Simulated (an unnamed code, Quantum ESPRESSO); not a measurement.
# O₂ in line between two Sn chains: ballistic transmission, part 3 of 4

Aim: the zero-bias transmission with pwcond for this junction: O₂ in line between two Sn chains.

Quantum ESPRESSO 7.5; plane-wave DFT, PBE, GBRV ultrasoft pseudopotentials; cross-check by the unnamed code with PAW datasets.

So far. Step 2 (Ground state): The run needed 22 iterations to bring the estimated error under 1e-07 Ry; the largest force on any atom, held or free, is 3.50 eV/Å. Step 3 (Transmission with pwcond.x): At no point does T exceed the number of channels.

**4. The open system, with epsproj = 0.001**

Level of this step: transmission by pwcond, lead and junction from one cell; plane-wave DFT, PBE, GBRV ultrasoft pseudopotentials (Quantum ESPRESSO).

A sensitivity test on the input.

The input, cond.w.in:

```
&inputcond
  outdir = './out'
  prefixt = 'scf'
  tran_file = 'cond.w.dat'
  bdl = 0.7333333333
  bds = 3.9671466667
  ikind = 1
  ewind = 4.0
  epsproj = 0.001
  nz1 = 7
  energy0 = 2.0
  denergy = -0.1
/
1
  0.00000000 0.00000000 1.00000000
41
```

The run is started by

```
OMP_NUM_THREADS=1 mpirun -n 2 pwcond.x -in cond.w.in > cond.w.out
```

Output:

```text
[banner, memory and clock lines left out]
Program PWCOND v.7.5 starts
[citation notice left out]

[...]
./out/scf.save/

[...]
negative rho (up, down):  1.951E-05 0.000E+00
     Reading collected, re-writing distributed wavefunctions

===== INPUT FILE containing all the regions =====

     GEOMETRY:

     lattice parameter (alat)  =      14.1729  a.u.
     the volume                =   11294.2825 (a.u.)^3
     the cross section         =     200.8724 (a.u.)^2
     l of the unit cell        =       3.9671 (alat)
     number of atoms/cell      =           12
     number of atomic types    =            2

     crystal axes: (cart. coord. in units of alat)
               a(1) = (  1.0000  0.0000  0.0000 )
               a(2) = (  0.0000  1.0000  0.0000 )
               a(3) = (  0.0000  0.0000  3.9671 )

   Cartesian axes

     site n.     atom                  positions (alat units)
          1        Sn     tau(  1)=(  0.5000  0.5000  3.9671  )
          2        Sn     tau(  2)=(  0.5000  0.5000  0.3667  )
          3        Sn     tau(  3)=(  0.5000  0.5000  0.7333  )
          4        Sn     tau(  4)=(  0.5000  0.5000  1.1000  )
          5        Sn     tau(  5)=(  0.5000  0.5000  1.4667  )
          6        O      tau(  6)=(  0.5000  0.5000  1.7136  )
          7        O      tau(  7)=(  0.5000  0.5000  1.8869  )
          8        Sn     tau(  8)=(  0.5000  0.5000  2.1338  )
          9        Sn     tau(  9)=(  0.5000  0.5000  2.5005  )
         10        Sn     tau( 10)=(  0.5000  0.5000  2.8671  )
         11        Sn     tau( 11)=(  0.5000  0.5000  3.2338  )
         12        Sn     tau( 12)=(  0.5000  0.5000  3.6005  )

     nr1s                      =           54
     nr2s                      =           54
     nr3s                      =          216
     nr1sx                     =           54
     nr2sx                     =           54
     nr3sx                     =          216
     nr1                       =           60
     nr2                       =           60
     nr3                       =          240
     nr1x                      =           60
     nr2x                      =           60
     nr3x                      =          240

 _______________________________
  Radii of nonlocal spheres:

     type       ibeta     ang. mom.          radius (alat units)
       Sn         1         0                    0.1476
       Sn         2         0                    0.1476
       Sn         3         1                    0.1476
       Sn         4         1                    0.1476
       Sn         5         2                    0.1476
       Sn         6         2                    0.1476
       O          1         0                    0.0884
       O          2         0                    0.0884
       O          3         1                    0.0884
       O          4         1                    0.0884
       O          5         2                    0.0884
----- General information -----

--- T calc. with identical leads (ikind=1) ---

     nrx                       =           54
     nry                       =           54
     nz1                       =            7

     energy0               =         2.0E+00
     denergy               =        -1.0E-01
     nenergy               =         41
     ecut2d                =         3.4E+01
     ewind                 =         4.0E+00
     epsproj               =         1.0E-03

     number of k_|| points=    1
                       cryst. coord.
        k(    1) = (   0.0000000   0.0000000), wk =   1.0000000
----- Information about left/right lead -----

     nocros                   =           18
     noins                    =           18
     norb                     =           54
     norbf                    =          188
     nrz                      =           40

      iorb      type   ibeta   ang. mom.   m       position (alat)
        1        1       1        0        1   taunew(   1)=(  0.5000  0.5000  0.0000)
        2        1       2        0        1   taunew(   2)=(  0.5000  0.5000  0.0000)
[...]
54        1       6        2        5   taunew(  54)=(  0.5000  0.5000  0.7333)
    k slab    z(k)  z(k+1)     crossing(iorb=1,norb)
    1   0.0000 0.0183 0.0183   111111111111111111000000000000000000000000000000000000
    2   0.0183 0.0367 0.0183   111111111111111111000000000000000000000000000000000000
[...]
40   0.7150 0.7333 0.0183   000000000000000000000000000000000000111111111111111111
----- Information about scattering region -----

     noins                    =          152
     norb                     =          188
     norbf                    =          188
     nrz                      =          176

      iorb      type   ibeta   ang. mom.   m       position (alat)
        1        1       1        0        1   taunew(   1)=(  0.5000  0.5000  0.0000)
        2        1       2        0        1   taunew(   2)=(  0.5000  0.5000  0.0000)
[...]
188        1       6        2        5   taunew( 188)=(  0.5000  0.5000  3.2338)
 ngper, shell number =          545          70
 ngper, n2d =          545          97
---  E-Ef =    2.0000000  k =    0.0000000   0.0000000
---  ie =          1  ik =          1
 Nchannels of the left tip =            3
 Right moving states:
   k1(2pi/a)   k2(2pi/a)   E-Ef (eV)
  -0.2571546  -0.0000052   2.0000000
  -0.2571546  -0.0000052   2.0000000
   0.3677750  -0.0000148   2.0000000
 Left moving states:
   k1(2pi/a)   k2(2pi/a)   E-Ef (eV)
   0.2571546  -0.0000052   2.0000000
   0.2571546  -0.0000052   2.0000000
  -0.3677751  -0.0000148   2.0000000

 to transmit
 Band j to band i transmissions and reflections:
    j         i     |T_ij|^2    |R_ij|^2

    1 -->     1     0.22599     0.00034
    1 -->     2     0.00000     0.77367
    1 -->     3     0.00000     0.00000
   Total T_j, R_j =    0.22599  0.77401

    2 -->     1     0.00000     0.77367
    2 -->     2     0.22599     0.00034
    2 -->     3     0.00000     0.00000
   Total T_j, R_j =    0.22599  0.77401

    3 -->     1     0.00000     0.00000
    3 -->     2     0.00000     0.00000
    3 -->     3     0.23380     0.76620
   Total T_j, R_j =    0.23380  0.76620

E-Ef(ev), T(x2 spins) =    2.0000000   1.3715439
---  E-Ef =    1.9000000  k =    0.0000000   0.0000000
---  ie =          2  ik =          1
 Nchannels of the left tip =            3
 Right moving states:
   k1(2pi/a)   k2(2pi/a)   E-Ef (eV)
  -0.2725381  -0.0000052   1.9000000
  -0.2725381  -0.0000052   1.9000000
   0.3611563  -0.0000149   1.9000000
 Left moving states:
   k1(2pi/a)   k2(2pi/a)   E-Ef (eV)
   0.2725381  -0.0000052   1.9000000
   0.2725381  -0.0000052   1.9000000
  -0.3611564  -0.0000149   1.9000000

 to transmit
 Band j to band i transmissions and reflections:
    j         i     |T_ij|^2    |R_ij|^2

    1 -->     1     0.23077     0.00017
    1 -->     2     0.00000     0.76906
    1 -->     3     0.00000     0.00000
   Total T_j, R_j =    0.23077  0.76923

    2 -->     1     0.00000     0.76906
    2 -->     2     0.23077     0.00017
    2 -->     3     0.00000     0.00000
   Total T_j, R_j =    0.23077  0.76923

    3 -->     1     0.00000     0.00000
    3 -->     2     0.00000     0.00000
    3 -->     3     0.24597     0.75403
   Total T_j, R_j =    0.24597  0.75403

E-Ef(ev), T(x2 spins) =    1.9000000   1.4150152
---  E-Ef =    1.8000000  k =    0.0000000   0.0000000
---  ie =          3  ik =          1
 Nchannels of the left tip =            3
 Right moving states:
   k1(2pi/a)   k2(2pi/a)   E-Ef (eV)
  -0.2879543  -0.0000053   1.8000000
  -0.2879543  -0.0000053   1.8000000
   0.3545147  -0.0000150   1.8000000
 Left moving states:
   k1(2pi/a)   k2(2pi/a)   E-Ef (eV)
   0.2879543  -0.0000053   1.8000000
   0.2879543  -0.0000053   1.8000000
  -0.3545147  -0.0000150   1.8000000

 to transmit
 Band j to band i transmissions and reflections:
    j         i     |T_ij|^2    |R_ij|^2

    1 -->     1     0.23613     0.02045
    1 -->     2     0.00000     0.74342
    1 -->     3     0.00000     0.00000
   Total T_j, R_j =    0.23613  0.76387

    2 -->     1     0.00000     0.74342
    2 -->     2     0.23613     0.02045
    2 -->     3     0.00000     0.00000
   Total T_j, R_j =    0.23613  0.76387

    3 -->     1     0.00000     0.00000
    3 -->     2     0.00000     0.00000
    3 -->     3     0.25476     0.74524
   Total T_j, R_j =    0.25476  0.74524

E-Ef(ev), T(x2 spins) =    1.8000000   1.4540618
[... further energies and points left out ...]
---  E-Ef =   -1.8000000  k =    0.0000000   0.0000000
---  ie =         39  ik =          1
 Nchannels of the left tip =            1
 Right moving states:
   k1(2pi/a)   k2(2pi/a)   E-Ef (eV)
   0.0909129  -0.0000174  -1.8000000
 Left moving states:
   k1(2pi/a)   k2(2pi/a)   E-Ef (eV)
  -0.0909129  -0.0000174  -1.8000000

 to transmit
 Band j to band i transmissions and reflections:
    j         i     |T_ij|^2    |R_ij|^2

    1 -->     1     0.12702     0.87298
   Total T_j, R_j =    0.12702  0.87298

E-Ef(ev), T(x2 spins) =   -1.8000000   0.2540483
---  E-Ef =   -1.9000000  k =    0.0000000   0.0000000
---  ie =         40  ik =          1
 Nchannels of the left tip =            1
 Right moving states:
   k1(2pi/a)   k2(2pi/a)   E-Ef (eV)
   0.0824202  -0.0000174  -1.9000000
 Left moving states:
   k1(2pi/a)   k2(2pi/a)   E-Ef (eV)
  -0.0824202  -0.0000174  -1.9000000

 to transmit
 Band j to band i transmissions and reflections:
    j         i     |T_ij|^2    |R_ij|^2

    1 -->     1     0.11812     0.88188
   Total T_j, R_j =    0.11812  0.88188

E-Ef(ev), T(x2 spins) =   -1.9000000   0.2362458
---  E-Ef =   -2.0000000  k =    0.0000000   0.0000000
---  ie =         41  ik =          1
 Nchannels of the left tip =            1
 Right moving states:
   k1(2pi/a)   k2(2pi/a)   E-Ef (eV)
   0.0737693  -0.0000175  -2.0000000
 Left moving states:
   k1(2pi/a)   k2(2pi/a)   E-Ef (eV)
  -0.0737693  -0.0000175  -2.0000000

 to transmit
 Band j to band i transmissions and reflections:
    j         i     |T_ij|^2    |R_ij|^2

    1 -->     1     0.10831     0.89169
   Total T_j, R_j =    0.10831  0.89169

E-Ef(ev), T(x2 spins) =   -2.0000000   0.2166252
   T_tot     2.00000      0.13715E+01
   T_tot     1.90000      0.14150E+01
   T_tot     1.80000      0.14541E+01
   T_tot     1.70000      0.14900E+01
   T_tot     1.60000      0.15233E+01
   T_tot     1.50000      0.15543E+01
   T_tot     1.40000      0.15839E+01
   T_tot     1.30000      0.16135E+01
   T_tot     1.20000      0.16448E+01
   T_tot     1.10000      0.16799E+01
   T_tot     1.00000      0.17198E+01
   T_tot     0.90000      0.17636E+01
   T_tot     0.80000      0.18063E+01
   T_tot     0.70000      0.18312E+01
   T_tot     0.60000      0.17376E+01
   T_tot     0.50000      0.24238E+01
   T_tot     0.40000      0.21806E+01
   T_tot     0.30000      0.21709E+01
   T_tot     0.20000      0.21911E+01
   T_tot     0.10000      0.22286E+01
   T_tot    -0.00000      0.22740E+01
   T_tot    -0.10000      0.22980E+01
   T_tot    -0.20000      0.22424E+01
   T_tot    -0.30000      0.20490E+01
   T_tot    -0.40000      0.17340E+01
   T_tot    -0.50000      0.13956E+01
   T_tot    -0.60000      0.11026E+01
   T_tot    -0.70000      0.77667E+00
   T_tot    -0.80000      0.41743E+00
   T_tot    -0.90000      0.37875E+00
   T_tot    -1.00000      0.36626E+00
   T_tot    -1.10000      0.35360E+00
   T_tot    -1.20000      0.34075E+00
   T_tot    -1.30000      0.32765E+00
   T_tot    -1.40000      0.31420E+00
   T_tot    -1.50000      0.30030E+00
   T_tot    -1.60000      0.28579E+00
   T_tot    -1.70000      0.27045E+00
   T_tot    -1.80000      0.25405E+00
   T_tot    -1.90000      0.23625E+00
   T_tot    -2.00000      0.21663E+00

[...]
```

The changed values were drawn from a wide range, not chosen for quality; the comparison shows what they did here together.

Beside the run it was changed from:

```csv
quantity,this run,unchanged run,difference
"transmission at the Fermi level, one spin",1.137,1.132,0.0050
"lead channels at the Fermi level, one spin",3,3,0
```

Over all energies T moves by up to 0.0052, at 0.1 eV.

The physical values in this table move by up to 0.44 %.

(Continued in part 4 of 4.)

[Logs are printed without paths, hosts, clocks, repeated set-up lines and the standing remarks that a program may print on its own settings, such as how far it seeks lower states.]

[Hosts, paths, dates, database ids (printed as entryN), source tags and the programs' standing remarks are cut or masked in the printed files.]

[Maps of the electrostatic potential energy from the unnamed code leave out the sawtooth potential of an applied field or a dipole correction, so their vacuum need not be flat; planar profiles and work functions include it.]
